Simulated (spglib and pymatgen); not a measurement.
# HoGa3 in P6₃/mmc

Space group P6₃/mmc (No. 194); a = 6.0976 Å, b = 6.0976 Å, c = 13.9705 Å, α = 90.00°, β = 90.00°, γ = 120.00°

| atom | site | symmetry | x | y | z |
|---|---|---|---|---|---|
| Ho | 4f | 3m. | 0.3333 | 0.6667 | 0.0935 |
| Ho | 2b | -6m2 | 0.0000 | 0.0000 | 0.2500 |
| Ga | 6h | mm2 | 0.5235 | 0.0471 | 0.2500 |
| Ga | 12k | .m. | 0.3370 | 0.1685 | 0.0813 |

### Question
Do the factor-group analysis of the Γ-point phonons.

### Answer
Point group 6/mmm, 24 atoms in the primitive cell, 72 modes. Γ = 4A1g + 2A2g + 5B1g + B2g + 5E1g + 7E2g + A1u + 5A2u + 2B1u + 4B2u + 7E1u + 5E2u. Acoustic: A2u + E1u. IR active: 4A2u + 6E1u. Raman active: 4A1g + 5E1g + 7E2g. Silent: 2A2g + 5B1g + B2g + A1u + 2B1u + 4B2u + 5E2u. (Labels as in phonopy's character tables, standard setting.)

Structure: Materials Project mp-570953, relaxed with DFT. Analysis: spglib and pymatgen, 0.01 Å.
